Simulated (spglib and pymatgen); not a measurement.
# TbGaPd in Pnma

Space group Pnma (No. 62); a = 6.974 Å, b = 4.467 Å, c = 7.550 Å, α = 90.00°, β = 90.00°, γ = 90.00°

```csv
atom,site,symmetry,x,y,z
Tb,4c,.m.,0.4815,0.2500,0.1991
Ga,4c,.m.,0.1768,0.7500,0.0773
Pd,4c,.m.,0.2155,0.2500,0.9052
```

Task: What layers does a cut along (010) meet, and what is the surface unit cell?

Result: Surface mesh 6.974 Å × 7.550 Å, angle 90.0°, area 52.65 Å². The stacking repeats (up to a lateral shift) every 4.467 Å. Layers (atoms within 0.1 Å grouped), per mesh:

| layer | height (Å) | atoms | gap to next (Å) |
|---|---|---|---|
| 1 | 0.00 | Ga2 Pd2 Tb2 | 2.23 |
| 2 | 2.23 | Ga2 Pd2 Tb2 | 2.23 |

The structure is the DFT-relaxed one (GGA, GGA+U or r2SCAN) of Materials Project entry mp-12704. Worked out with spglib and pymatgen to 0.01 Å.
